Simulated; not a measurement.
## KSrYWS3O3: complex band structure

A new crystal, KSrYWS3O3: structure, gap and complex bands. It is built by putting S for part of the O in the KSrYWO6 structure of space group F-43m, with the volume rescaled by atomic radii. The parent structure comes from the Materials Project.

Calculated with an electronic-structure code; PBE DFT, plane waves, PAW files, in the first sound run; inputs show where later runs differ.

Most raw output is cut from this account.

The structure was built from a prototype and need not be the compound's stable phase.

## 1. Set-up

Symmetry: R3m, No. 160, trigonal system. Conventional cell: a = 6.205 Å, b = 6.205 Å, c = 15.199 Å, α = 90.00°, β = 90.00°, γ = 120.00°. K has 6 S at 3.11 Å and 6 O at 3.11 Å nearest. Nearest to Sr lie 6 S at 3.11 Å and 6 O at 3.11 Å. Nearest to Y lie 3 S at 2.35 Å and 3 O at 2.35 Å. Nearest to W lie 3 O at 2.04 Å and 3 S at 2.04 Å. Nearest to S lie 1 W at 2.04 Å and 1 Y at 2.35 Å and 2 Sr at 3.11 Å and 2 K at 3.11 Å. O has 1 W at 2.04 Å and 1 Y at 2.35 Å and 2 K at 3.11 Å and 2 Sr at 3.11 Å nearest. It derives from KSrYWO6. S for part of the O in the KSrYWO6 structure of space group F-43m. Farther neighbours and most contacts between anions are not listed.

## 2. Relaxing the new crystal

The substituted atoms don't fit the parent's cell, so cell and atoms relax together. A small smearing keeps the run stable in case the gap closes on the way.

input.yaml

```yaml
crystal:
  lattice:
    - [0.0, 4.3876881393, 4.3876881393]
    - [4.3876881393, 0.0, 4.3876881393]
    - [4.3876881393, 4.3876881393, 0.0]
  atoms:
    - { symbol: K, position: [0.75, 0.75, 0.75] }
    - { symbol: Sr, position: [0.25, 0.25, 0.25] }
    - { symbol: "Y", position: [0.5, 0.5, 0.5] }
    - { symbol: W, position: [0.0, 0.0, 0.0] }
    - { symbol: S, position: [0.76724227, 0.23275773, 0.23275773] }
    - { symbol: O, position: [0.23275773, 0.76724227, 0.76724227] }
    - { symbol: S, position: [0.23275773, 0.76724227, 0.23275773] }
    - { symbol: O, position: [0.76724227, 0.23275773, 0.76724227] }
    - { symbol: S, position: [0.23275773, 0.23275773, 0.76724227] }
    - { symbol: O, position: [0.76724227, 0.76724227, 0.23275773] }
kpoints:
  mp_grid: { grid: [4, 4, 4] }
scf:
  occupations: { method: gaussian, width: 0.03 }
hamiltonian:
  xc: pbe
output:
  forces: true
  stress: true
relax:
  f_tol: 0.02
  max_steps: 60
  cell: {}
```

Command:

```bash
> dft run input.yaml --threads 2 --pin off --max-ram 4096MiB --backend cpu --events-out ev --progress --plain --runs-dir out
```

Elapsed: 30 s, on 2 threads of AMD EPYC 9R45, shared host; peak memory 0.61 GiB; 57 s of CPU time.

Step by step:

```
step  energy less that of the first step (eV)  largest force component (eV/Å)  pressure (GPa)  volume (Å³)
   1                                   0.0000                          9.3686           26.08       168.94
   2                                  -4.4540                          3.3172            9.08       178.42
   3                                  -5.2895                          2.4234            9.92       182.21
   4                                  -5.7730                          0.8848            0.65       193.21
   5                                  -5.8577                          0.5565            0.32       194.81
   6                                  -5.8802                          0.2980           -0.44       195.60
   7                                  -5.8939                          0.0663            0.14       195.33
   8                                  -5.8973                          0.0315           -0.06       195.81
   9                                  -5.8978                          0.0196           -0.01       195.71
 10*                                  -5.9753                          0.0206            0.56       195.71
  11                                  -5.9771                          0.0785           -0.05       197.19
  12                                  -5.9777                          0.0359           -0.04       197.55
  13                                  -5.9781                          0.0194           -0.01       197.84
 14*                                  -5.9808                          0.0195           -0.01       197.84
  15                                  -5.9809                          0.0089            0.02       197.84
 16*                                  -5.9809                          0.0089            0.02       197.84
```

Relaxation steps marked * repeat the geometry before them on a plane-wave basis chosen anew for their cell, so energy and pressure can jump there.

Forces are held to the 6 operations that the run works with; a distortion that breaks them can't arise in this run.

```
conventional cell, symmetrised  before   after   change
                         a (Å)   6.205   6.646   +7.1 %
                         b (Å)   6.205   6.646   +7.1 %
                         c (Å)  15.199  15.516   +2.1 %
              volume (Å³/atom)   16.89   19.78  +17.1 %
```

The atoms that moved most (Å, as changes of fractional coordinates times the final cell):

```
atom      dx      dy      dz  length
  W4  -0.242  -0.242  -0.242   0.419
  Y3   0.155   0.155   0.155   0.268
  O6   0.075  -0.080  -0.080   0.136
 O10  -0.080  -0.080   0.075   0.136
  O8  -0.080   0.075  -0.080   0.136
 Sr2   0.066   0.066   0.066   0.115
  K1   0.040   0.040   0.040   0.070
  S9   0.000   0.000   0.064   0.064
```

Numbers from this step:

```
free energy  : -23735.2297 eV
Fermi energy : 8.360 eV
pressure     : 0.01704 GPa
```

The largest force component on a free atom ends at 0.0089 eV/Å.

## 3. The bulk crystal and its band edges

The energy window and the wavevectors of the next steps follow from the band edges, so these are searched first, off the mesh as well.

input.yaml

```yaml
crystal:
  lattice:
    - [-0.1468477046, 4.5525484235, 4.5525484235]
    - [4.5525484235, -0.1468477046, 4.5525484235]
    - [4.5525484235, 4.5525484235, -0.1468477046]
  atoms:
    - { symbol: K, position: [0.7544971536, 0.7544971536, 0.7544971536] }
    - { symbol: Sr, position: [0.2573979857, 0.2573979857, 0.2573979857] }
    - { symbol: "Y", position: [0.5172921705, 0.5172921705, 0.5172921705] }
    - { symbol: W, position: [-0.027007176, -0.027007176, -0.027007176] }
    - { symbol: S, position: [0.760635052, 0.2396954145, 0.2396954145] }
    - { symbol: O, position: [0.207557343, 0.775118321, 0.775118321] }
    - { symbol: S, position: [0.2396954145, 0.760635052, 0.2396954145] }
    - { symbol: O, position: [0.775118321, 0.207557343, 0.775118321] }
    - { symbol: S, position: [0.2396954145, 0.2396954145, 0.760635052] }
    - { symbol: O, position: [0.775118321, 0.775118321, 0.207557343] }
kpoints:
  mp_grid: { grid: [6, 6, 6] }
  band_path: { path: [VBM, CBM], npoints: 30 }
scf:
  occupations: { method: fixed }
hamiltonian:
  xc: pbe
output:
  eigenvalues: true
  write_potential: true
  write_density: true
  volumetric_format: npy
  elf: true
```

Wall time 17 s (2 threads); peak memory 0.71 GiB.

This step gave:

```
free energy         : -23735.2393 eV
Fermi energy        : 8.128 eV
gap on the k-mesh   : 0.4617 eV
gap on path         : 0.4617 eV, by band count; negative where bands overlap
direct gap on path  : 0.4617 eV
edge places on path : 0, 0 1/A along the path
```

Levels at VBM (eV): -6.38, -6.25, -6.25, -5.74, -5.74, -5.37, -4.17, -4.17, -4.08, -3.33, -2.37, -2.37, -2.14, -1.88, -1.88, -0.16, -0.16, 0.00, 0.46, 0.54, 0.54, 2.16, 3.04, 3.04, 3.33, 3.34, 3.34, 3.77.

ELF in the ac plane of the conventional cell at fractional y = 0.000, with atoms of K and Sr and Y and W and S within 0.2 Å of it. It is the smooth field of the valence electrons, not physical close to the nuclei.

Ten even steps from '0' (0.01) to '9' (0.86), each cell a mean:
```
443566530024666434
136899961048999741
025899851037999731
002566310012566310
652010135642010146
598301589897301697
488301588886201696
652111124531111146
013677520013677410
025899951038999731
223699851037998422
884234420013442278
697101000000110498
873145310002442158
100244310002453101
000000124431000000
863003689887410157
898206994279820599
898206997699820599
652002589986300146
001331113321123210
224776300002577522
663565200001466356
374121000000112265
```
Columns run along a (6.6 Å), rows up along c (15.5 Å), edges of the conventional cell, whose origin can differ from the input's. Atoms in or near the plane, at fractional coordinates: K at (0.00, 0.25), Sr at (0.00, 0.74), Y at (0.00, 0.48), W at (0.00, 0.03), S at (0.51, 0.25).

Electrostatic potential energy in the ac plane of the conventional cell at fractional y = 0.000, with atoms of K and Sr and Y and W and S within 0.2 Å of it. With pseudopotentials it is smooth inside the atoms' cores, unlike the true potential.

Ten even steps from '0' (-50 eV) to '9' (12 eV), each cell a mean:
```
457999999999999864
999888999999988999
999999999999999999
999999999999999999
678999999999999886
015899984369998720
005899985469998720
578999999999999876
999999999999999999
999999999999999999
789999999999999987
126899999999999741
004899999999998620
357999999999999864
889999999999999998
999999999999999999
789999987689999987
137999853437999852
237999964458999852
789999999899999987
999999999999999999
788999999999999987
026899999999999731
004899999999999610
```
Columns run along a (6.6 Å; values clipped at the 3rd and 97th percentile), rows up along c (15.5 Å), edges of the conventional cell, whose origin can differ from the input's. Atoms in or near the plane, at fractional coordinates: K at (0.00, 0.25), Sr at (0.00, 0.74), Y at (0.00, 0.48), W at (0.00, 0.03), S at (0.51, 0.25).

Valence density in the ac plane of the conventional cell at fractional y = 0.000, with atoms of K and Sr and Y and W and S within 0.2 Å of it. It is the smooth field of the valence electrons, not physical close to the nuclei.

Ten steps, logarithmic in the rise over the least value, from '0' (0.0 e/Å³) to '9' (4.9 e/Å³), each cell a mean:
```
765443210012334457
334555421123455433
123444321113444422
112222211111222211
543111134432111245
886301369974201478
886311368974201578
653111123432111246
112333211112333221
123444421123454322
433444321113444334
885322210001223478
986321100001112589
764222210012232357
111122211112222111
000001122322110000
542001355654210135
986212566565311479
986212466665311479
542101234443100135
112221111111122211
544543210001345444
986543200001345579
997432100000123589
```
Columns run along a (6.6 Å), rows up along c (15.5 Å), edges of the conventional cell, whose origin can differ from the input's. Atoms in or near the plane, at fractional coordinates: K at (0.00, 0.25), Sr at (0.00, 0.74), Y at (0.00, 0.48), W at (0.00, 0.03), S at (0.51, 0.25).

The searched edges give 0.462 eV, as on the mesh.

## 4. Decaying states in the gap

This step: PBE DFT, plane waves, PAW files; complex bands by layer matching along the plane's normal.

The same crystal is laid in a cell whose first two vectors span the (101) plane (indices of the standard conventional cell, whose axes can be ordered otherwise than in the bulk input). At fixed energy and wavevector in the plane the solver finds all kz, real and complex. A few wavevectors are listed, (0, 0) and (0.5, 0) in units of the plane's reciprocal vectors; the slowest state needn't be among them.

input.yaml

```yaml
crystal:
  lattice:
    - [6.439950197, 0.0, 0.0]
    - [3.429269372, 5.692869181, 0.0]
    - [3.429269372, 1.813573299, 5.396268285]
  atoms:
    - { symbol: K, position: [0.2634914608, 0.2455028464, 0.2455028464] }
    - { symbol: Sr, position: [0.7721939571, 0.7426020143, 0.7426020143] }
    - { symbol: "Y", position: [0.5518765115, 0.4827078295, 0.4827078295] }
    - { symbol: W, position: [0.918978472, 0.027007176, 0.027007176] }
    - { symbol: S, position: [0.240025881, 0.7603045855, 0.239364948] }
    - { symbol: O, position: [0.757793985, 0.224881679, 0.792442657] }
    - { symbol: S, position: [0.240025881, 0.7603045855, 0.7603045855] }
    - { symbol: O, position: [0.757793985, 0.224881679, 0.224881679] }
    - { symbol: S, position: [0.240025881, 0.239364948, 0.7603045855] }
    - { symbol: O, position: [0.757793985, 0.792442657, 0.224881679] }
kpoints:
  mp_grid: { grid: [6, 6, 6] }
scf:
  occupations: { method: fixed }
hamiltonian:
  xc: pbe
output:
  eigenvalues: true
  transmission:
    leads: [[0, 0]]
    kpoints: [[0.0, 0.0], [0.5, 0.0]]
    e_range: [-1.0, 1.46]
    de: 0.06
```

Wall time 44 s (2 threads); peak memory 1.2 GiB; 71 s of CPU time.

This step gave:

* free energy: -23735.2394 eV
* gap on the k-mesh: 0.4618 eV
* level to which the leads are filled: 0.2309 eV from the Fermi level
* decay constant at the filling level, zone centre: 0.1056 Å⁻¹
* decay constant at the filling level, slowest listed point: 0.1056 Å⁻¹

K parallel (0, 0); values up to 1.5 1/Å, a degenerate pair printed once or twice; energies at which all values exceed this have no row. Table of Im kz of the slowest decaying states by energy, zero at the highest filled level on the SCF mesh:

```
energy (eV)  decay 1 (Å⁻¹)  decay 2 (Å⁻¹)  decay 3 (Å⁻¹)  decay 4 (Å⁻¹)
     -1.000          0.286          0.417          0.442          0.482
     -0.880          0.294          0.424          0.447          0.448
     -0.820          0.297          0.426          0.427          0.451
     -0.700          0.301          0.380          0.430          0.455
     -0.580          0.303          0.317          0.433          0.458
     -0.520          0.276          0.303          0.433          0.459
     -0.400          0.144          0.301          0.433          0.461
     -0.340          0.300          0.432          0.461          0.544
     -0.220          0.294          0.429          0.461          0.535
     -0.100         0.0567          0.118          0.286          0.424
     -0.040         0.0780          0.185          0.280          0.421
      0.020         0.0421         0.0921          0.236          0.274
      0.080         0.0768          0.102          0.265          0.276
      0.200          0.102          0.110          0.243          0.343
      0.260          0.106          0.108          0.228          0.372
      0.380         0.0838         0.0970          0.182          0.328
      0.500         0.0561         0.0929          0.300          0.389
      0.560          0.290          0.391          0.418          0.506
      0.680          0.278          0.393          0.412          0.508
      0.800          0.271          0.394          0.406          0.509
      0.860          0.269          0.395          0.402          0.509
      0.980          0.265          0.395          0.395          0.507
      1.040          0.263          0.392          0.395          0.505
      1.160         0.0489          0.259          0.384          0.394
      1.280          0.157          0.254          0.375          0.392
      1.340          0.185          0.250          0.371          0.391
      1.460          0.120          0.224          0.242          0.362
```

K parallel (0, 0). Table of Re kz of states that move upwards by energy, zero at the highest filled level on the SCF mesh:

```
energy (eV)  channel 1 (Å⁻¹)  channel 2 (Å⁻¹)  channel 3 (Å⁻¹)
     -1.000           -0.412           -0.295                -
     -0.940           -0.388           -0.279                -
     -0.820           -0.343           -0.248                -
     -0.760           -0.321           -0.232                -
     -0.640           -0.277           -0.200                -
     -0.580           -0.255           -0.184                -
     -0.520           -0.233           -0.167                -
     -0.400           -0.187           -0.131                -
     -0.340           -0.472           -0.162           -0.111
     -0.220           -0.276          -0.0983          -0.0615
     -0.160           -0.198          -0.0165         -0.00933
     -0.040          -0.0668                -                -
      0.020                -                -                -
      0.080                -                -                -
      0.200                -                -                -
      0.260                -                -                -
      0.380                -                -                -
      0.440                -                -                -
      0.500           0.0701                -                -
      0.620           0.0898            0.128            0.175
      0.680            0.125            0.170            0.221
      0.800            0.188            0.243            0.302
      0.860            0.217            0.279            0.341
      0.980            0.277            0.354            0.420
      1.040            0.307            0.397            0.465
      1.100            0.338            0.451            0.525
      1.220            0.407                -                -
      1.280            0.448                -                -
      1.400                -                -                -
      1.460                -                -                -
```

K parallel (0.5, 0); values up to 1.5 1/Å, a degenerate pair printed once or twice; energies at which all values exceed this have no row. Im kz of the slowest decaying states against energy, zero at the highest filled level on the SCF mesh:

```
energy (eV)  decay 1 (Å⁻¹)  decay 2 (Å⁻¹)  decay 3 (Å⁻¹)  decay 4 (Å⁻¹)
     -1.000          0.381          0.405          0.424          0.506
     -0.880          0.388          0.388          0.414          0.498
     -0.820          0.364          0.391          0.419          0.494
     -0.700          0.294          0.395          0.427          0.485
     -0.580         0.0636          0.151          0.399          0.434
     -0.520         0.0986          0.161          0.400          0.438
     -0.400          0.134          0.142          0.400          0.445
     -0.340         0.0806          0.158          0.399          0.448
     -0.220          0.161          0.183          0.395          0.450
     -0.100         0.0692          0.202          0.295          0.388
     -0.040          0.112          0.209          0.330          0.383
      0.020          0.139          0.216          0.355          0.365
      0.080          0.160          0.222          0.343          0.373
      0.200          0.192          0.230          0.304          0.395
      0.260          0.204          0.233          0.282          0.402
      0.380          0.225          0.229          0.236          0.409
      0.500          0.151          0.233          0.241          0.412
      0.560         0.0807          0.230          0.248          0.401
      0.680          0.218          0.259          0.377          0.409
      0.800          0.193          0.265          0.350          0.404
      0.860          0.172          0.265          0.337          0.401
      0.980         0.0597          0.248          0.318          0.394
      1.040         0.0802          0.229          0.313          0.390
      1.160         0.0881          0.160          0.312          0.380
      1.280         0.0864          0.313          0.369          0.387
      1.340          0.137          0.314          0.363          0.383
      1.460          0.185          0.316          0.348          0.374
```

K parallel (0.5, 0). The Re kz of states that move upwards by energy, zero at the highest filled level on the SCF mesh:

```
energy (eV)  channel 1 (Å⁻¹)  channel 2 (Å⁻¹)
     -1.000           -0.516           -0.424
     -0.940           -0.497           -0.404
     -0.880           -0.475           -0.382
     -0.820           -0.452           -0.359
     -0.760           -0.425           -0.333
     -0.640           -0.321           -0.255
     -0.580                -                -
     -0.520                -                -
     -0.460                -                -
     -0.400                -                -
     -0.340                -                -
     -0.280           -0.394            0.223
     -0.220           -0.336                -
     -0.160           -0.276                -
     -0.040                -                -
      0.020                -                -
      0.080                -                -
      0.140                -                -
      0.200                -                -
      0.260                -                -
      0.320                -                -
      0.380                -                -
      0.440                -                -
      0.500                -                -
      0.620            0.474                -
      0.680            0.542                -
      0.740           -0.571                -
      0.800           -0.526                -
      0.860           -0.482                -
      0.920           -0.436                -
      0.980           -0.374                -
      1.040                -                -
      1.100                -                -
      1.220                -                -
      1.280           -0.119           0.0248
      1.340          -0.0420           0.0866
      1.400           0.0150            0.148
      1.460           0.0661            0.221
```

At the listed wavevectors the last open channel is at -0.04 eV and the next at +0.50 eV on the grid. At +0.26 eV, the grid energy nearest the filling level (the middle of the gap on the SCF mesh), the slowest state at the listed wavevectors decays with κ = 0.106 Å⁻¹, its amplitude falling by e over 9.5 Å. Through 1 nm of this crystal that state's transmission falls by exp(−2 × 0.106 Å⁻¹ × 10 Å) = 0.12.

(Continued in part 2 of 2.)

[Logs are printed without paths, hosts, clocks, repeated set-up lines and the standing remarks that a program may print on its own settings, such as how far it seeks lower states.]

[Hosts, paths, dates, database ids (printed as entryN), source tags and the programs' standing remarks are cut or masked in the printed files.]

[New means built here by substitution; the compound itself may be known and measured.]
